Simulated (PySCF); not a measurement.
Gas-phase reaction: C4H8 (isobutene) → C4H6 (butadiene) + H2

Method: PySCF energies plus ideal-gas RRHO corrections (1 bar). The comparison is the NASA 1993 polynomial table, which mixes measured and estimated data. † marks an energy on the PBE0/def2-TZVP geometry and frequencies; other levels use their own. CCSD(T) freezes the core. All species are closed-shell singlets. CCSD(T) isn't extrapolated to the basis-set limit.

| level | ΔH°(298 K), kJ |
|---|---|
| table | 127.1 |
| BLYP/def2-TZVP† | ___ |
| CCSD(T)/def2-SVP† | 136.3 |
| HF/def2-TZVP† | ___ |
| PBE0/def2-TZVP | 141.3 |
| LDA/def2-TZVP† | ___ |

Fill in the missing entries.


- BLYP/def2-TZVP†, ΔH°(298 K), kJ: 96.3
- HF/def2-TZVP†, ΔH°(298 K), kJ: 124.4
- LDA/def2-TZVP†, ΔH°(298 K), kJ: 162.3
